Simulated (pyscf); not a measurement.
9 silicon, germanium or tin steps of one kind (four-centre exchange, closed-shell): reaction energy in kcal/mol, from the separated reactants or the lowest minimum found. PySCF, gas phase, ωB97X-D3(BJ)/def2-SVP geometries. Functionals in def2-TZVP; the last column is ωB97M-D3(BJ)/def2-TZVP. Rows were drawn at random from the steps of this kind and element class whose saddle was verified and whose references are stable.

```csv
step,PBE,M06-2X,r²SCAN,ωB97M-D3(BJ)
H₃Si–O–AsH₂ + AsH₃ → H₃Si–O–AsH–AsH₂ + H₂,-4.1,-4.7,-4.3,-1.4
H₃Si–O–GeH₃ + HBr → HO–SiH₃ + H₃Ge–Br,-11.9,-9.4,-10.7,-10.3
H₃C–O–SiH₃ + HO–SnH₃ -> H₃Si–O–SnH₃ + H₃C–OH,-3.1,-4.4,-3.9,-3.9
HO–Si(SiH₃)(SiH₃)–SiH₃ + HCl → HO–Si(SiH₃)(SiH₃)–SiH₂–Cl + H₂,-15.7,-20.0,-17.8,-17.3
F–SiH₂–O–SiH₃ + HCl -> F–SiH(Cl)–O–SiH₃ + H₂,-21.7,-24.1,-23.9,-22.1
HO–SiH₂–SiH₂–OH + H₂ -> HO–SiH₃ + HO–SiH₃,-5.5,-7.8,-6.8,-9.3
H₃Si–CH₂–Cl + H₂ → H₃C–SiH₃ + HCl,-22.2,-21.0,-22.6,-23.4
H₃C–Sn(CH₃)(CH₃)–CH₃ + NH₃ → CH₄ + H₃C–Sn(CH₃)(CH₃)–NH₂,-5.5,-7.6,-6.1,-5.4
H₃Si–GeH₃ + H₂O -> HO–SiH₃ + GeH₄,-13.5,-19.3,-16.6,-17.8
```

Differences from the last column (kcal/mol): PBE: mean +0.9, median +0.8, mean size 1.8, lower in 3 of 9; M06-2X: mean -0.8, median -1.4, mean size 1.9, lower in 6 of 9; r²SCAN: mean -0.2, median -0.4, mean size 1.2, lower in 5 of 9. PBE is closest for row 8 (0.0 kcal/mol apart) and farthest for row 9 (4.3 kcal/mol). PBE, r²SCAN and M06-2X carry no added dispersion term. The last column is a level with limits of its own. Elements up to Kr have no core potential and no relativistic terms here. Elements past Kr carry the def2 core potentials, without spin-orbit coupling.
